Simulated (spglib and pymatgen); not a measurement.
```yaml
crystal:
  lattice:
    - [3.27496, 0.00000, 0.00000]
    - [-1.63748, 2.83620, 0.00000]
    - [0.00000, 0.00000, 30.25478]
  atoms:
    - { symbol: W, position: [0.00000, 0.00000, 0.76866] }
    - { symbol: W, position: [0.00000, 0.00000, 0.23134] }
    - { symbol: W, position: [0.33333, 0.66667, 0.00000] }
    - { symbol: Se, position: [0.33333, 0.66667, 0.71246] }
    - { symbol: Se, position: [0.33333, 0.66667, 0.28754] }
    - { symbol: Se, position: [0.33333, 0.66667, 0.17514] }
    - { symbol: Se, position: [0.33333, 0.66667, 0.82486] }
    - { symbol: S, position: [0.00000, 0.00000, 0.05103] }
    - { symbol: S, position: [0.00000, 0.00000, 0.94897] }
```

Give it as an XYZ file.


```xyz
9
Lattice="3.2750 0.0000 0.0000 -1.6375 2.8362 0.0000 0.0000 0.0000 30.2548" Properties=species:S:1:pos:R:3 pbc="T T T"
W      0.0000     0.0000    23.2556
W      0.0000     0.0000     6.9991
W      0.0000     1.8908     0.0000
Se     0.0000     1.8908    21.5553
Se     0.0000     1.8908     8.6995
Se     0.0000     1.8908     5.2988
Se     0.0000     1.8908    24.9560
S      0.0000     0.0000     1.5439
S      0.0000     0.0000    28.7109
```

Structure: Materials Project mp-1025588, relaxed with DFT. By spglib and pymatgen, symprec 0.01 Å.
